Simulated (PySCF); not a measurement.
Gas-phase reaction: 2 AlCl3 + 3 H2 = Al2H6 + 6 Cl

Computed with PySCF and rigid-rotor harmonic-oscillator thermochemistry at 1 bar. † marks an energy on the PBE0/def2-TZVP geometry and frequencies; other levels use their own. MP2 and CCSD(T) freeze the core. 6-31G* has spherical d functions here. Open shells (unrestricted): Cl (multiplicity 2, electronic degeneracy 6); the rest are closed-shell singlets. Spin-orbit splitting is ignored; it lowers the true energy and changes the entropy of Cl. Al2H6: computed as isolated molecules; such fragments, hydroxides, amides, oligomers or adducts are transient or little studied in the gas. MP2 isn't extrapolated to the basis-set limit; its ΔH°(298 K) is 1941.5 kJ in def2-SVP and 2085.8 kJ in def2-TZVPP. CCSD(T) isn't extrapolated to the basis-set limit; its ΔH°(298 K) is 1842.5 kJ in def2-SVP and 1955.1 kJ in def2-TZVPP. The harmonic model lacks anharmonicity and excited electronic states, which grow with temperature; levels with a mode under 35 cm⁻¹ are left out.

| level | ΔE electronic, kJ | ΔH°(298 K), kJ | ΔS°(298 K), J/K | ΔG°(1600 K), kJ |
|---|---|---|---|---|
| BLYP/def2-TZVP† | 1927 | 1931 | 267 | 1504 |
| CCSD(T)/def2-TZVPP† | 1951 | 1955 | 267 | 1528 |
| HF/6-31G* | 1495 | 1500 | 268 | 1074 |
| MP2/def2-TZVPP† | 2082 | 2086 | 267 | 1659 |
| PBE0/def2-QZVP† | 1987 | 1991 | 267 | 1564 |
| PBE0/def2-TZVP | 1987 | 1991 | 267 | 1564 |
| LDA/def2-TZVP† | 2221 | 2225 | 267 | 1798 |
| ωB97M-V/def2-TZVP† | 2029 | 2033 | 267 | 1606 |
ΔH° is lowest at HF/6-31G* and highest at LDA/def2-TZVP†. No reference value is set beside these.
